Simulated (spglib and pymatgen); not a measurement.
```cif
data_La8Te20
_chemical_formula_sum 'La8 Te20'
_space_group_name_H-M_alt 'Cmcm'
_space_group_IT_number 63
_space_group_name_Hall '-C 2c 2'
_cell_length_a 4.48240
_cell_length_b 45.39352
_cell_length_c 4.47845
_cell_angle_alpha 90.000
_cell_angle_beta 90.000
_cell_angle_gamma 90.000
loop_
_atom_site_label
_atom_site_type_symbol
_atom_site_symmetry_multiplicity
_atom_site_Wyckoff_symbol
_atom_site_fract_x
_atom_site_fract_y
_atom_site_fract_z
_atom_site_occupancy
La1 La 4 c 0.00000 0.09802 0.75000 1
La2 La 4 c 0.00000 0.69287 0.25000 1
Te1 Te 4 c 0.00000 0.04138 0.25000 1
Te2 Te 4 c 0.00000 0.45811 0.25000 1
Te3 Te 4 c 0.00000 0.24996 0.25000 1
Te4 Te 4 c 0.00000 0.17353 0.75000 1
Te5 Te 4 c 0.00000 0.61926 0.25000 1
```

### Question
How many optical modes are there at Γ, of which symmetry, and which show in IR and Raman spectra?

### Answer
Point group mmm, 14 atoms in the primitive cell, 42 modes. Γ = 7Ag + 7B1g + 7B3g + 7B1u + 7B2u + 7B3u. Acoustic: B1u + B2u + B3u. IR active: 6B1u + 6B2u + 6B3u. Raman active: 7Ag + 7B1g + 7B3g. Silent: none. (Labels as in phonopy's character tables, standard setting.)

Coordinates from mp-1104212 of the Materials Project (computed, not measured). By spglib and pymatgen, symprec 0.01 Å.
